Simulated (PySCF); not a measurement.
Precursor series Zr Cl-OH. Isolated molecules, 0 K electronic values unless said otherwise. One relaxed conformer stands for each flexible species; it need not be the lowest.

The LUMO from two functionals at the same geometries (PBE-D3(BJ)/def2-SVP), both in PySCF: PBE-D3(BJ)/def2-TZVP and B3LYP-D3(BJ)/def2-TZVP. B3LYP has the VWN-RPA correlation part, as in Gaussian. 

| species | B3LYP-D3(BJ)/def2-TZVP (eV) |
|---|---|
| 0 of 4 Cl replaced by OH ([Zr(Cl)4]) | -2.98 |
| 1 of 4 Cl replaced by OH ([Zr(Cl)3(OH)]) | -2.28 |
| 2 of 4 Cl replaced by OH ([Zr(Cl)2(OH)2]) | -1.59 |
| 3 of 4 Cl replaced by OH | -0.54 |
| 4 of 4 Cl replaced by OH ([Zr(OH)4]) | -0.29 |

**Question.** What does PBE-D3(BJ)/def2-TZVP give for each?

**Answer.** 
- 0 of 4 Cl replaced by OH ([Zr(Cl)4]): -3.55
- 1 of 4 Cl replaced by OH ([Zr(Cl)3(OH)]): -2.86
- 2 of 4 Cl replaced by OH ([Zr(Cl)2(OH)2]): -2.17
- 3 of 4 Cl replaced by OH: -1.11
- 4 of 4 Cl replaced by OH ([Zr(OH)4]): -0.64
Over these rows, drawn at random from the members with no instability flagged (it was tested for open shells, ions and some series alone), PBE minus B3LYP-D3(BJ): mean -0.53 eV, from -0.59 eV to -0.36 eV.
